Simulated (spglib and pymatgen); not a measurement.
**Y₁₂(MnC₃)₅: one structure**

Space group P-62m (No. 189); a = b = 10.486 Å, c = 5.063 Å, α = β = 90.00°, γ = 120.00°

```tsv
atom	site	symmetry	x	y	z
Y	3g	m2m	0.2059	0.2059	0.5000
Y	6j	m..	0.2697	0.4552	0.0000
Y	3g	m2m	0.5715	0.5715	0.5000
Mn	3f	m2m	0.0000	0.1537	0.0000
Mn	2d	-6..	0.3333	0.6667	0.5000
C	3f	m2m	0.0000	0.3268	0.0000
C	3f	m2m	0.2050	0.2050	0.0000
C	3f	m2m	0.0000	0.4553	0.0000
C	6k	m..	0.2814	0.4787	0.5000
```

Primitive lattice vectors (Å):
```
10.4863   0.0000   0.0000
-5.2432   9.0814   0.0000
 0.0000   0.0000   5.0634
```

### Question
Compute the reciprocal basis b1, b2, b3 (a_i·b_j = 2π δ_ij).

### Answer
rows in 1/Å:
```
0.5992  0.3459  0.0000
0.0000  0.6919  0.0000
0.0000  0.0000  1.2409
```

Zone volume 0.5144 Å⁻³.

### Question
How many irreducible k-points remain of a Γ-centred 4×4×7 mesh, with time reversal?

### Answer
16 of 112.

Coordinates from mp-1207824 of the Materials Project (computed, not measured). By spglib and pymatgen, symprec 0.01 Å.
